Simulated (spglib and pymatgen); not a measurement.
# GdErCo₄: a form to analyse

Given:

```
GdErCo4
1.0
    0.00000     3.57603     3.57603
    3.57603     0.00000     3.57603
    3.57603     3.57603     0.00000
Gd Er Co
1 1 4
Direct
  0.50000   0.50000   0.50000
  0.75000   0.75000   0.75000
  0.62557   0.12481   0.12481
  0.12481   0.62557   0.12481
  0.12481   0.12481   0.62557
  0.12481   0.12481   0.12481
```

**Question.** Determine the space group and list the independent atoms.

**Answer.** Cubic, point group -43m, Pearson symbol cF24; the primitive cell holds 6 atoms. Sites, in one of the equivalent choices of origin:

Space group F-43m (No. 216); a = b = c = 7.152 Å, α = β = γ = 90.00°

```tsv
atom	site	symmetry	x	y	z
Gd	4b	-43m	0.5000	0.5000	0.5000
Er	4c	-43m	0.2500	0.2500	0.2500
Co	16e	.3m	0.8752	0.8752	0.8752
```

Coordinates from mp-1224689 of the Materials Project (computed, not measured). (spglib and pymatgen; tolerance 0.01 Å.)
